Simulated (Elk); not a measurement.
A self-consistent single point of CdS (R3m, 2 atoms in the cell) with Elk.

Computed with PBE, all-electron FP-LAPW, Elk's shipped species files, LAPW+lo basis (Elk).

```
CdS
1.0
    0.00000     2.89545     2.89545
    2.89545     0.00000     2.89545
    2.89545     2.89545     0.00000
Cd S
1 1
Direct
  0.00498   0.00498   0.00498
  0.25000   0.25000   0.25000
```

Reference input (self-consistent single point, DFT, PBE, all-electron FP-LAPW, Elk's shipped species files, LAPW+lo basis): xctype = 20; rgkmax = 8; stype = 3; swidth = 0.000734986 Ha; ngridk = 3 3 3; gmaxvr = 16 1/bohr; nxoapwlo = 1; rmtscf = 0.91. This run's input differs from it in these lines:

```diff
@@ -16,3 +16,3 @@
 rmtscf
-  0.91
+  0.73
```

Output (repeated stretches shortened):

```
│ Self-consistent loop started │
│ Loop number : 1 │
 total energy                :     -6150.10445318
│ Loop number : 2 │
 total energy                :     -6144.60783939
RMS change in Kohn-Sham potential (target) :    1.818602587     (  0.1000000000E-05)
Absolute change in total energy (target)   :    5.496613790     (  0.1000000000E-03)
│ Loop number : 3 │
 total energy                :     -6092.66354992
RMS change in Kohn-Sham potential (target) :    1.169025734     (  0.1000000000E-05)
Absolute change in total energy (target)   :    53.31844291     (  0.1000000000E-03)
│ Loop number : 4 │
   [... lines left out ...]
Absolute change in total energy (target)   :    24.04408213     (  0.1000000000E-03)
│ Loop number : 198 │
 total energy                :     -6015.14708158
RMS change in Kohn-Sham potential (target) :   0.5704771286     (  0.1000000000E-05)
Absolute change in total energy (target)   :    1.508435917     (  0.1000000000E-03)
│ Loop number : 199 │
 total energy                :     -5988.73682123
RMS change in Kohn-Sham potential (target) :    1.900602662     (  0.1000000000E-05)
Absolute change in total energy (target)   :    26.03315137     (  0.1000000000E-03)
│ Loop number : 200 │
Reached self-consistent loops maximum

Energies :
 Fermi                       :     0.555083896155
 total energy                :     -6014.16456092

Density of states at Fermi energy :    192.0213439
 (states/Hartree/unit cell)

Estimated indirect band gap :   0.2068285192E-02
 from k-point      8 to k-point      5
Estimated direct band gap   :   0.2821011344E-01
 at k-point      5

Charges :
 core                        :    40.00000000
 valence                     :    24.00000000
 interstitial                :    5.804139605
 muffin-tins (core leakage)
  species :    1 (Cd)
   atom    1                 :    44.85414400     (  0.1194265938E-01)
  species :    2 (S)
   atom    1                 :    13.34171640     (  0.5794670690E-02)
 total in muffin-tins        :    58.19586039
 total calculated charge     :    63.95874943
 total charge                :    64.00000000
 error                       :   0.4125057417E-01

│ Self-consistent loop stopped │
```

The run ended unconverged after 200 iterations. 

The starting cell has typed, rounded lattice constants, without a prior relaxation at this level. Its lattice was rescaled by up to half a per cent. One atom was moved a little off its site on purpose. Values depend on the basis (sphere radii, cutoffs, local orbitals), which need not be converged.

Cost on one core of a shared machine: roughly 7 min.
